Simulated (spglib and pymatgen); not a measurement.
## K3ClO: one structure

This cell was written in a non-standard basis with a shifted origin.

```
K3ClO
1.0
    8.50132     2.15351    -1.23771
    2.03564     4.82860     0.17348
    9.69591     1.39851     5.75911
Cl K O
2 6 2
Direct
  0.28457   0.02083   0.06937
  0.28457   0.52931   0.56089
  0.78473   0.52621   0.06383
  0.66149   0.83634   0.37694
  0.28457   0.71066   0.87954
  0.28457   0.33126   0.25894
  0.90765   0.21326   0.75386
  0.78441   0.02637   0.56399
  0.78737   0.02347   0.06393
  0.78177   0.52627   0.56673
```

### Question
Reduce this cell to its standard setting and name the space group.

### Answer
Orthorhombic, point group mm2, Pearson symbol oS20; the primitive cell holds 10 atoms. Sites, in one of the equivalent choices of origin:

Space group Amm2 (No. 38); a = 5.2430 Å, b = 10.1077 Å, c = 10.0819 Å, α = β = γ = 90.00°

| atom | site | symmetry | x | y | z |
|---|---|---|---|---|---|
| K | 2a | mm2 | 0.0000 | 0.0000 | 0.6859 |
| K | 4d | m.. | 0.0000 | 0.3115 | 0.4924 |
| K | 4e | m.. | 0.5000 | 0.2499 | 0.2409 |
| K | 2a | mm2 | 0.0000 | 0.0000 | 0.3065 |
| Cl | 2b | mm2 | 0.5000 | 0.5000 | 0.4879 |
| Cl | 2b | mm2 | 0.5000 | 0.5000 | 0.9963 |
| O | 4d | m.. | 0.0000 | 0.2486 | 0.2423 |

Structure: Materials Project mp-673798, relaxed with DFT. Analysis: spglib and pymatgen, 0.01 Å.
